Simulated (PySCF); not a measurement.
A structure optimised at B3LYP-D3(BJ)/def2-SVP, used in a PySCF frequency run:

```xyz
9

C      1.4709     0.0000     0.8318
As     0.0000     0.0000    -0.5003
C     -1.4709     0.0000     0.8318
H      1.4067    -0.8936     1.4738
H      2.4421     0.0000     0.3162
H      1.4067     0.8936     1.4738
H     -1.4067    -0.8936     1.4738
H     -2.4421     0.0000     0.3162
H     -1.4067     0.8936     1.4738
```
Charge 0, spin multiplicity 2.

**Question.** Write its SMILES, formula and point group.

**Answer.** C[As]C, C₂H₆As, C2v

**Question.** What are its rotational constants (standard atomic weights)?

**Answer.** 10.889, 6.7211, 4.3882 GHz
